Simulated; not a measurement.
Input and output of a dielectric-response calculation for BN (P6_3mc, 4 atoms in the cell).

Computed with PBE, PAW files (plane waves).

```
BN
1.0
    2.49546     0.00000     0.00000
   -1.24773     2.16113     0.00000
    0.00000     0.00000     4.13005
B N
2 2
Direct
  0.66667   0.33333   0.99972
  0.33333   0.66667   0.49972
  0.66667   0.33333   0.62528
  0.33333   0.66667   0.12528
```

Reference input (self-consistent single point, DFT, PBE, plane waves, PAW files): basis.ecutwfc = 420 eV; kpoints.mp_grid.grid = 12 12 7; hamiltonian.xc = pbe; hamiltonian.pseudopotentials = {kind: paw} (an earlier, softer set of the program's PAW files); scf.occupations.method = fixed. This run's input differs from it in these lines:

Input for the program:
```diff
@@ -14,3 +14,3 @@
 kpoints:
-  mp_grid: { grid: [12, 12, 7] }
+  mp_grid: { grid: [18, 18, 11] }
 hamiltonian:
@@ -20,6 +20,3 @@
   occupations: { method: fixed }
-output:
-  forces: true
-  eigenvalues: true
-  stress: true
+dielectric: {}
```

Output (repeated stretches shortened):

```
SCF iter   1: F=—  HF=-1085.867371 eV  |F-HF|=—  |Δ(HF+E_count)|=         —  Δρ=1.59e-1  dr2=4.47e0  ethr=3.10e-3  ⟨swp⟩=4.0  Hψ=52041  notcnv=0  defer=1121
all-band conjugate gradients solve this SCF's bands
preconditioner: auto → none
SCF iter   2: F=—  HF=-1084.468609 eV  |F-HF|=—  |Δ(HF+E_count)|=    1.40e0  Δρ=6.58e-2  dr2=5.21e-1  ethr=3.10e-3  ⟨swp⟩=2.5  Hψ=30656  notcnv=0  defer=1312
   [... lines left out ...]
SCF iter   5: F=—  HF=-1084.355086 eV  |F-HF|=—  |Δ(HF+E_count)|=   2.77e-4  Δρ=3.20e-4  dr2=1.27e-5  ethr=4.38e-6  ⟨swp⟩=2.9  Hψ=20609  notcnv=0  defer=1885
SCF iter   6: F=—  HF=-1084.355084 eV  |F-HF|=—  |Δ(HF+E_count)|=   2.53e-6  Δρ=1.74e-5  dr2=1.79e-8  ethr=7.96e-8  ⟨swp⟩=2.0  Hψ=17801  notcnv=0  defer=56
SCF iter   7: F=—  HF=-1084.355084 eV  |F-HF|=—  |Δ(HF+E_count)|=   1.92e-7  Δρ=3.68e-6  dr2=1.86e-9  ethr=1.12e-10  ⟨swp⟩=2.0  Hψ=18668  notcnv=0  defer=6
SCF iter   8: F=-1084.355084 eV  HF=-1084.355084 eV  |F-HF|=1.82e-12  |Δ(HF+E_count)|=  5.17e-10  Δρ=1.99e-7  dr2=5.31e-12  ethr=1.00e-12  ⟨swp⟩=2.6  Hψ=49260  notcnv=0
SCF 1 converged in 8 iterations: F = -1084.355084 eV  dr2 = 5.31e-12
DFPT response loops at Γ: preconditioner auto → none (the input reference at scf.mixing.eps_inf says where Resta's filter doesn't serve); β = 0.50 …
Free energy (F): -1084.355084 eV
Internal energy: -1084.355084 eV  (E = F + TS)
E sigma→0 (E₀):  -1084.355084 eV
Fermi energy:    12.315189 eV
--- Dielectric response (ions clamped): 2 representative field directions + reference, on 946 of 3564 k-points (Σ response iterations 13) ---
  k mesh reduced under 2 symmetry operations, with k and −k counted as one. Each operation leaves every solved perturbation unchanged …
  ε∞ (high-frequency dielectric tensor):
        4.509082    -0.000000     0.000000
   [... lines left out ...]
         0.00000   -1.81765    0.00000
        -0.00000    0.00000   -1.91477
    site 3:
        -1.81765    0.00000   -0.00000
         0.00000   -1.81765   -0.00000
         0.00000   -0.00000   -1.91477
  Z* charge neutrality: 1.194e-5 e pre-enforcement
  k-mesh period / interband length: 45.4 Å / 1.41 Å = 32.27 at k = (0.0000, 0.0000, 0.0000), direct gap 8.627 eV — 14 or more, which is no proof of convergence
```

The run converged in 8 iterations. 

Summary of the result:
| Property | Result |
|---|---|
| Free energy E − TS (on the zero of these files) | -1084.3551 eV |
| Top of the valence band (on the code's own zero) | 12.32 eV |
| Gap on the k-point mesh | 5.09 eV |
| ε∞ at this k-point mesh, which may be far from converged in small-gap cells (xx, yy, zz) | 4.51, 4.51, 4.67 |
| Born charges at this mesh (mean of the diagonal, e) | B 1.85, B 1.85, N -1.85, N -1.85 |

The starting cell comes from a database of computed structures (which also holds hypothetical and non-ambient phases and stackings), without a prior relaxation at this level. Its lattice was rescaled by a random factor within 2.5 % of one.

Cost on one core of a shared machine: roughly 70 s.
